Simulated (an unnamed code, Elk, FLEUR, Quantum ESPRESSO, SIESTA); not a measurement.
**Code comparison for VO (R-3m, 4 atoms in the cell)**

Self-consistent single point.

```
CELL_PARAMETERS angstrom
      1.59854     0.92292     4.78726
     -1.59854     0.92292     4.78726
      0.00000    -1.84583     4.78726
ATOMIC_POSITIONS crystal
  V  0.50000 0.50000 0.50000
  V  0.00000 0.00000 0.00000
  O  0.25000 0.25000 0.25000
  O  0.75000 0.75000 0.75000
```
Moments meant for the start (each program seeds them in its own way; μB, in the order of the atoms V V O O): 2.0 2.0 0.0 0.0.

All programs got the same cell, k-point mesh and kind of occupations, and the same starting moments (in the unnamed code's words: kpoints.mp_grid.grid = 6 6 6; magnetization.spin_polarized = true; scf.occupations.method = fermi_dirac; scf.occupations.width = 0.0015 Ry); potentials, basis and cutoffs are each program's usual ones.

| code | model | pressure (GPa) | size of the net moment (μB/atom) | k-points | cutoff |
|---|---|---|---|---|---|
| SIESTA | GGA PBEsol, numerical atomic orbitals DZP, PseudoDojo PBEsol standard norm-conserving potentials (rewritten from UPF to PSML) | -22.00 | 1.15 | 132 | grid 350 Ry |
| unnamed code | PBEsol, PAW files made with PBE | -23.66 | 1.03 | 32 | default |
| Elk | PBEsol, all-electron FP-LAPW, Elk's shipped species files, APW+lo basis with extra local orbitals | – | 1.03 | 32 | rgkmax 7.5 |
| FLEUR | PBEsol, all-electron FLAPW (FLEUR), scalar-relativistic valence | – | 1.04 | 32 | Kmax 4.4 1/bohr |
| Quantum ESPRESSO | PBEsol, PseudoDojo standard norm-conserving (PBESOL) pseudopotentials | -21.40 | 1.13 | 32 | 85 Ry |

A dash marks a value that a program does not give, or that is left out as unsure.

The spread over the programs that give each value: pressure within 2.26 GPa; size of the net moment within 0.12 μB/atom.

The starting cell comes from a database of computed structures (which also holds hypothetical and non-ambient phases and stackings), without a prior relaxation at this level. On the unnamed code's run: The magnetic order is the one reached from the typed start; others were not searched systematically. The program warned that, by what it read of turns of the moments, another magnetic order lies lower. In the base run, with a pressure of about -23 GPa the cell is away from its equilibrium volume at this level.

Question: Why do the programs differ, and what cannot be compared?

Answer: Differences of this kind can come from the potentials, where these differ, and from what each basis and cutoff leave unconverged. The zero of total energies and Fermi levels follows the potentials and each program's conventions, so they are not compared here. SIESTA uses small atom-centred bases, whose incompleteness enters pressures, forces and empty levels differently from a plane-wave cutoff. Elk and FLEUR treat all electrons, but the usual bases taken here (sphere radii, linearisation, local orbitals, empty states) were not tested for convergence, so the values are no reference for the others. The unnamed code's pressure is given at a fixed set of plane waves, as the other plane-wave codes print theirs; with its correction for the finite basis it is -23.19 GPa (the shift of 0.46 GPa shows how far the cutoff is from converged). The unnamed code's smearing width was typed in Ry to four decimals, so it matches the others to a few per cent. Site moments depend on each program's spheres or projections; the total moment of the cell does not. The programs reduce the same mesh by symmetry to different extents, which changes the work and not the result.

Left out of this page: ABINIT (failed or unconverged); GPAW (stopped by limits of time or memory).

The unnamed code is an electronic-structure program.

Keys are those of the unnamed code.
